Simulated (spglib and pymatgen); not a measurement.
Input:

```cif
data_Br2Mn
_chemical_formula_sum 'Mn1 Br2'
_space_group_name_H-M_alt 'P 1'
_space_group_IT_number 1
_cell_length_a 6.97182
_cell_length_b 6.97182
_cell_length_c 6.97182
_cell_angle_alpha 32.266
_cell_angle_beta 32.266
_cell_angle_gamma 32.266
loop_
_space_group_symop_operation_xyz
  'x, y, z'
loop_
_atom_site_label
_atom_site_type_symbol
_atom_site_fract_x
_atom_site_fract_y
_atom_site_fract_z
_atom_site_occupancy
Mn1 Mn 0.00000 0.00000 0.00000 1
Br1 Br 0.74261 0.74261 0.74261 1
Br2 Br 0.25739 0.25739 0.25739 1
```

### Question
Find the space group, the conventional cell and the occupied Wyckoff positions.

### Answer
Trigonal, point group -3m, Pearson symbol hR3; the primitive cell holds 3 atoms. Sites, in one of the equivalent choices of origin:

Space group R-3m, hexagonal axes (No. 166); a = 3.875 Å, b = 3.875 Å, c = 19.810 Å, α = 90.00°, β = 90.00°, γ = 120.00°

```csv
atom,site,symmetry,x,y,z
Mn,3a,-3m,0.0000,0.0000,0.0000
Br,6c,3m,0.0000,0.0000,0.2574
```

Coordinates from mp-569843 of the Materials Project (computed, not measured). (spglib and pymatgen; tolerance 0.01 Å.)
